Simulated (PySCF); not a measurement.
Gas-phase reaction: PbCl2 + 2 F2 = PbF4 + Cl2

Energies from PySCF, thermal terms from the rigid-rotor harmonic-oscillator model, ideal gas at 1 bar. 'Table' is the NASA 1993 thermochemical table (part measured, part estimated). The levels and the table disagree on Pb(II) against Pb(IV) halides; the missing spin-orbit coupling or old entries may matter. S°(298 K) at PBE0/def2-TZVP differs from the NASA 1993 table for PbF4 (+10 J/mol/K); whether the harmonic model or the table's entry is off was not settled. † marks an energy on the PBE0/def2-TZVP geometry and frequencies. MP2 and CCSD(T) freeze the core. All species are closed-shell singlets. B3LYP is the form with VWN-RPA correlation. Pb: scalar-relativistic def2 core potential, no spin-orbit coupling. For this reaction the table lies outside the span of B3LYP, CCSD(T), M06-2X, MP2, PBE0, r2SCAN, ωB97M-V, ωB97X-V in their largest bases here; which side is off was not settled. MP2 isn't extrapolated to the basis-set limit; its ΔH°(298 K) is -577.4 kJ in def2-SVP and -560.9 kJ in def2-TZVPP. CCSD(T) isn't extrapolated to the basis-set limit; its ΔH°(298 K) is -507.6 kJ in def2-SVP and -538.8 kJ in def2-TZVPP. The harmonic model lacks anharmonicity and excited electronic states, which grow with temperature; levels with a mode under 35 cm⁻¹ are left out. Soft modes under 120 cm⁻¹ make the harmonic entropy rough for PbCl2, PbF4. The table's entry may be an old estimate for PbCl2, PbF4 (not checked at source).

log10 K (1 bar standard state):

```csv
T (K),table,B3LYP/def2-TZVP†,CCSD(T)/def2-TZVPP†,HF/def2-TZVP†,MP2/def2-SVP†
500,91.6,48.7,48.4,51.0,52.4
1400,27.5,12.8,12.6,13.6,14.1
1800,19.7,8.4,8.3,9.0,9.4
2000,17.0,6.9,6.8,7.5,7.8
2500,12.1,4.2,4.1,4.6,4.9
```
Ten kJ in ΔG° is worth 1.04 decades in K at 500 K and 0.21 at 2500 K.
